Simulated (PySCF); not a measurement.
CCl2F2, charge +1, doublet, geometry from GFN2-xTB (a state made from the parent by changing its charge; the spin is typed, not shown lowest). Base run: DF-SVWN5/aug-cc-pVDZ run with PySCF.

PySCF was given this input:
```python
from pyscf import gto, scf, dft

mol = gto.M(
    atom='''
F    -0.086110   -1.297288   -1.002360
C    -0.043135   -0.521956    0.027020
F    -0.118958   -1.184145    1.130817
Cl   -1.251361    0.856147   -0.064679
Cl    1.375150    0.641772   -0.012864
''',
    basis='aug-cc-pvdz',
    charge=1,
    spin=1,
    verbose=4,
)

mf = dft.UKS(mol)
mf.xc = 'lda,vwn'
mf = mf.density_fit(auxbasis='def2-universal-jkfit')
mf.kernel()
```

The base run was repeated with changes; each row names its change, and settings that it needs were set with it.

```json
[
 {"change": "base", "basis functions": "123", "E (Eh)": "-1153.25639", "HOMO (eV)": "-15.04"},
 {"change": "basis = 3-21G", "basis functions": "53", "E (Eh)": "-1147.46875", "HOMO (eV)": "-15.22"},
 {"change": "basis = 6-31G", "basis functions": "53", "E (Eh)": "-1153.04487", "HOMO (eV)": "-15.26"},
 {"change": "basis = def2-SVP", "basis functions": "78", "E (Eh)": "-1152.74802", "HOMO (eV)": "-15.10"},
 {"change": "basis = def2-SV(P)", "basis functions": "78", "E (Eh)": "-1152.74802", "HOMO (eV)": "-15.10"},
 {"change": "basis = 6-31G**", "basis functions": "78", "E (Eh)": "-1153.15625", "HOMO (eV)": "-14.98"},
 {"change": "basis = pc-1", "basis functions": "78", "E (Eh)": "-1153.17827", "HOMO (eV)": "-15.23"},
 {"change": "basis = cc-pV(D+d)Z", "basis functions": "88", "E (Eh)": "-1153.23431", "HOMO (eV)": "-15.01"},
 {"change": "basis = 6-31+G*", "basis functions": "98", "E (Eh)": "-1153.17256", "HOMO (eV)": "-15.09"},
 {"change": "basis = 6-311G**", "basis functions": "106", "E (Eh)": "-1153.30570", "HOMO (eV)": "-15.12"},
 {"change": "basis = aug-pcseg-1", "basis functions": "123", "E (Eh)": "-1153.16555", "HOMO (eV)": "-15.05"},
 {"change": "basis = pcseg-2", "basis functions": "158", "E (Eh)": "-1153.37553", "HOMO (eV)": "-15.13"},
 {"change": "basis = def2-TZVP", "basis functions": "167", "E (Eh)": "-1153.36026", "HOMO (eV)": "-15.07"}
]
```

Totals compare only among sets that treat the same electrons; sets with core potentials leave the core out.

Open shells are given as the SCF converged; they aren't shown to be the lowest states, and a large step between rows can be another state.
